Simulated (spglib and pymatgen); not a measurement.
Ba2HoCu3O7 in Pmmm

Space group Pmmm (No. 47); a = 3.837 Å, b = 3.919 Å, c = 11.791 Å, α = 90.00°, β = 90.00°, γ = 90.00°

| atom | site | symmetry | x | y | z |
|---|---|---|---|---|---|
| Ba | 2t | mm2 | 0.5000 | 0.5000 | 0.1813 |
| Ho | 1h | mmm | 0.5000 | 0.5000 | 0.5000 |
| Cu | 2q | mm2 | 0.0000 | 0.0000 | 0.3546 |
| Cu | 1a | mmm | 0.0000 | 0.0000 | 0.0000 |
| O | 1e | mmm | 0.0000 | 0.5000 | 0.0000 |
| O | 2s | mm2 | 0.5000 | 0.0000 | 0.3808 |
| O | 2r | mm2 | 0.0000 | 0.5000 | 0.3796 |
| O | 2q | mm2 | 0.0000 | 0.0000 | 0.1597 |

### Question
Describe the stacking of atomic layers parallel to (110) and the surface mesh of an ideal cut.

### Answer
Surface mesh 5.485 Å × 11.791 Å, angle 90.0°, area 64.67 Å². The stacking repeats (up to a lateral shift) every 2.742 Å. Layers (atoms within 0.1 Å grouped), per mesh:

| layer | height (Å) | atoms | gap to next (Å) |
|---|---|---|---|
| 1 | 0.00 | O5 | 1.37 |
| 2 | 1.37 | Cu3 O2 Ba2 Ho | 1.37 |

The structure is the DFT-relaxed one (GGA, GGA+U or r2SCAN) of Materials Project entry mp-6616. Worked out with spglib and pymatgen to 0.01 Å.
